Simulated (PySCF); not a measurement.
These are B3LYP-D3(BJ)/def2-TZVP in PySCF 2.14.0 values and carry that method's errors. All species are isolated molecules in the gas phase. One relaxed conformer stands for a flexible species; it need not be the lowest. B3LYP has the VWN-RPA correlation part, as in Gaussian. Excitations are Tamm–Dancoff values on a coarser integration grid. The basis has no diffuse functions, so Rydberg states are missing or too high.

Reference species (SMILES): `C[Si](C)(C)S` (C–Si–S–H torsion 180°) (neutral, multiplicity 1).

T1 excitation (TDA): 5.39 eV
S1 excitation (TDA): 5.84 eV

Changed species: `CSS` (C–S–S–H torsion 87°) (X = methylthio; the reference has X = trimethylsilyl).

Task: What does the change do to the T1 excitation (TDA) and S1 excitation (TDA)?

Result: the T1 excitation (TDA) falls by 1.52 eV, to 3.87 eV; the S1 excitation (TDA) drops by 1.25 eV, to 4.59 eV.
